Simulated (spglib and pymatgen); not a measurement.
Simulated powder pattern, Fe Kα, λ = 1.93735 Å (kinematic, ideal powder, no thermal factors, no anomalous dispersion; the 14 strongest lines at most, above 1 %, up to 2θ = 90°):

| 2θ (°) | I/Imax (%) |
|---|---|
| 27.40 | 33 |
| 35.66 | 16 |
| 38.23 | 36 |
| 38.54 | 45 |
| 41.66 | 100 |
| 42.39 | 48 |
| 42.66 | 52 |
| 49.79 | 17 |
| 57.03 | 42 |
| 57.47 | 46 |
| 59.15 | 23 |
| 64.70 | 47 |
| 66.63 | 22 |
| 68.58 | 28 |

Problem. Which structure gives this pattern?
(A) PrTeAs, Pnma (No. 62), a = 7.8251 Å, b = 4.1635 Å, c = 10.3096 Å, α = β = γ = 90.00°
(B) FeTeAs, P2₁/c (No. 14), a = 6.1940 Å, b = 6.0957 Å, c = 6.2259 Å, α = γ = 90.00°, β = 114.08°
(C) CuTeAs, Pnma (No. 62), a = 12.3424 Å, b = 4.1922 Å, c = 5.7238 Å, α = β = γ = 90.00°
(D) TeAsRu, P2₁/c (No. 14), a = 6.3923 Å, b = 6.3272 Å, c = 6.4407 Å, α = γ = 90.00°, β = 113.30°

Solution. D, TeAsRu, P2₁/c (No. 14), a = 6.3923 Å, b = 6.3272 Å, c = 6.4407 Å, α = γ = 90.00°, β = 113.30°

Other candidates: CuTeAs, DFT-relaxed, Materials Project mp-1184180; PrTeAs, DFT-relaxed, Materials Project mp-1209288; FeTeAs, DFT-relaxed, Materials Project mp-1102288.

Coordinates from mp-1095634 of the Materials Project (computed, not measured). Analysis: spglib and pymatgen, 0.01 Å.
